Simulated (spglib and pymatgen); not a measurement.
**Mg6Ni16As7 structure problem**

```cif
data_As28Mg24Ni64
_chemical_formula_sum 'Mg24 Ni64 As28'
_space_group_name_H-M_alt 'Fm-3m'
_space_group_IT_number 225
_space_group_name_Hall '-F 4 2 3'
_cell_length_a 11.42960
_cell_length_b 11.42960
_cell_length_c 11.42960
_cell_angle_alpha 90.000
_cell_angle_beta 90.000
_cell_angle_gamma 90.000
loop_
_atom_site_label
_atom_site_type_symbol
_atom_site_symmetry_multiplicity
_atom_site_Wyckoff_symbol
_atom_site_fract_x
_atom_site_fract_y
_atom_site_fract_z
_atom_site_occupancy
Mg1 Mg 24 e 0.00000 0.00000 0.29998 1
Ni1 Ni 32 f 0.33214 0.33214 0.33214 1
Ni2 Ni 32 f 0.11842 0.11842 0.11842 1
As1 As 4 a 0.00000 0.00000 0.00000 1
As2 As 24 d 0.00000 0.25000 0.25000 1
```

Problem. List the strongest reflections for neutron radiation (λ = 1.5401 Å).

Solution. Simulated powder pattern, neutron, λ = 1.5401 Å (kinematic, ideal powder, no thermal factors, coherent scattering alone; the 30 strongest lines at most, above 1 %, up to 2θ = 90°):

| 2θ (°) | d (Å) | I/Imax (%) | hkl |
|---|---|---|---|
| 13.40 | 6.599 | 9.6 | (111) |
| 15.49 | 5.715 | 12 | (200) |
| 21.97 | 4.041 | 1.2 | (220) |
| 31.27 | 2.857 | 8.9 | (400) |
| 35.07 | 2.556 | 1.7 | (420) |
| 38.54 | 2.333 | 9.8 | (422) |
| 40.98 | 2.200 | 58 | (511)+(333) |
| 44.81 | 2.020 | 100 | (440) |
| 46.98 | 1.932 | 41 | (531) |
| 47.69 | 1.905 | 12 | (600)+(442) |
| 50.44 | 1.807 | 13 | (620) |
| 52.44 | 1.743 | 19 | (533) |
| 53.09 | 1.723 | 16 | (622) |
| 55.65 | 1.650 | 1.8 | (444) |
| 57.52 | 1.600 | 3.0 | (711)+(551) |
| 60.55 | 1.527 | 1.6 | (642) |
| 62.33 | 1.488 | 5.6 | (731)+(553) |
| 65.23 | 1.429 | 8.7 | (800) |
| 69.74 | 1.347 | 26 | (660)+(822) |
| 71.39 | 1.320 | 17 | (555)+(751) |
| 75.73 | 1.255 | 31 | (753)+(911) |
| 76.27 | 1.247 | 9.9 | (842) |
| 78.40 | 1.218 | 5.4 | (664) |
| 79.99 | 1.198 | 28 | (931) |
| 82.62 | 1.167 | 38 | (844) |
| 84.19 | 1.149 | 55 | (933)+(771) |
| 84.71 | 1.143 | 14 | (860)+(10 0 0) |
| 86.80 | 1.121 | 2.2 | (10 2 0)+(862) |
| 88.36 | 1.105 | 12 | (951)+(773) |
| 88.88 | 1.100 | 21 | (666)+(10 2 2) |

Structure: Materials Project mp-21587, relaxed with DFT. Worked out with spglib and pymatgen to 0.01 Å.
